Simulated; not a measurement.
Input:

Input for the program:
```yaml
crystal:
  periodic: [false, false, false]
  atoms:
    - {symbol: C, position_ang: [1.93167275, -0.23326604, 0.04954232]}
    - {symbol: C, position_ang: [0.62367020, -0.46997227, -0.30476767]}
    - {symbol: O, position_ang: [0.14385417, -1.35576820, -1.08410681]}
    - {symbol: C, position_ang: [-0.40748218, 0.47185208, 0.33305855]}
    - {symbol: O, position_ang: [-0.16589284, 1.38616152, 1.10608103]}
    - {symbol: C, position_ang: [-1.84424874, 0.18757956, -0.07585183]}
    - {symbol: H, position_ang: [2.72525610, -0.85110809, -0.35437367]}
    - {symbol: H, position_ang: [2.17803857, 0.56792434, 0.73121738]}
    - {symbol: H, position_ang: [-1.93564484, 0.24877393, -1.16158154]}
    - {symbol: H, position_ang: [-2.10172174, -0.84158171, 0.17996399]}
    - {symbol: H, position_ang: [-2.51129087, 0.89568497, 0.41709188]}
basis:
  gaussian:
    orbitals: aug-cc-pVDZ
total_charge: -1
magnetization: {spin_polarized: false}
correlation: {method: ccsd_t, electrons: outside_noble_gas}
output: {forces: true}
```

What final total energy does it print?

-305.17219 Eh (CCSD(T)/aug-cc-pVDZ). The basis has 183 functions. The run takes around 26 core-minutes (rough).

It need not be the lowest isomer of its formula. Whether it binds its extra electron was not tested at this geometry.
